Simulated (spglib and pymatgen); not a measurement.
## CsAgCl3: one structure

The cell below is in an arbitrary setting: basis, origin, orientation and order of atoms are not standard.

```yaml
crystal:
  lattice:
    - [0.00000, 7.26308, 0.00000]
    - [3.63154, -10.89462, 5.28314]
    - [0.00000, 0.00000, -10.56628]
  atoms:
    - { symbol: Ag, position: [0.57643, 0.77644, 0.68107] }
    - { symbol: Ag, position: [0.57643, 0.77644, 0.18107] }
    - { symbol: Cl, position: [0.05457, 0.25458, 0.92014] }
    - { symbol: Cl, position: [0.57643, 0.77644, 0.95178] }
    - { symbol: Cl, position: [0.57643, 0.77644, 0.41036] }
    - { symbol: Cl, position: [0.09829, 0.29830, 0.44200] }
    - { symbol: Cl, position: [0.53271, 0.25458, 0.92014] }
    - { symbol: Cl, position: [0.62015, 0.29830, 0.44200] }
    - { symbol: Cs, position: [0.07643, 0.77644, 0.43107] }
    - { symbol: Cs, position: [0.07643, 0.77644, 0.93107] }
```

Problem. Find the space group, the conventional cell and the occupied Wyckoff positions.

Solution. Tetragonal, point group 4/mmm, Pearson symbol tI20; the primitive cell holds 10 atoms. Sites, in one of the equivalent choices of origin:

Space group I4/mmm (No. 139); a = 7.263 Å, b = 7.263 Å, c = 10.566 Å, α = 90.00°, β = 90.00°, γ = 90.00°

| atom | site | symmetry | x | y | z |
|---|---|---|---|---|---|
| Cs | 4d | -4m2 | 0.0000 | 0.5000 | 0.2500 |
| Ag | 2b | 4/mmm | 0.0000 | 0.0000 | 0.5000 |
| Ag | 2a | 4/mmm | 0.0000 | 0.0000 | 0.0000 |
| Cl | 8h | m.2m | 0.2391 | 0.2391 | 0.0000 |
| Cl | 4e | 4mm | 0.0000 | 0.0000 | 0.2707 |

Structure: Materials Project mp-28610, relaxed with DFT. By spglib and pymatgen, symprec 0.01 Å.
